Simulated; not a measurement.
The program is run on CuI (R-3m, 4 atoms in the cell), and the run fails. The aim is a self-consistent single point with DFT, PBEsol, plane waves, default PAW files made with PBE.

Cell that was meant: a = 7.2974 Å, b = 7.2974 Å, c = 7.2974 Å, α = 35.21°, β = 35.21°, γ = 35.21°.

Part of the input:

Input for the program:
```yaml
hamiltonian:
  xc: pbesol
  pseudopotentials: { kind: paw }
magnetization:
  spin_orbit: true
scf:
  occupations: { method: gaussian, width: 0.1 eV }
output:
```

Log, with long lists cut:

```
Error: inconsistent input (magnetization.spin_orbit, magnetization.noncollinear): true requires noncollinear: true — spin–orbit coupling acts on 2-spinor wavefunctions; set both flags
```

Problem. Read the log: what does the program object to, and what is the fix?

Solution. The fault is spin-orbit coupling without the non-collinear switch. Spin-orbit coupling mixes the two spin components, so the orbitals must be spinors. To fix it, switch non-collinear spin on with it, or drop the coupling. The program stopped before any SCF iteration.

An input that runs soundly differs in these lines (not the only fix; some lines may just follow from the change or write a value another way):
```diff
-magnetization:
-  spin_orbit: true
```

With that input, the run converged in 9 iterations: free energy E − TS (on the zero of these files) -28041.4878 eV; Fermi level (on the code's own zero) 7.18 eV; pressure -2.03 GPa; largest force (vector length) 0.006 eV/Å (DFT, PBEsol, plane waves, default PAW files made with PBE).

On the sound input: the starting cell comes from a database of computed structures (which also holds hypothetical and non-ambient phases and stackings), without a prior relaxation at this level. Spin polarisation is off. The program's pressure includes its estimate of the finite-basis (Pulay) stress. The run gives no clean gap (levels at the Fermi energy touch, overlap or are partly filled at this smearing), which alone does not show that the compound is a metal.
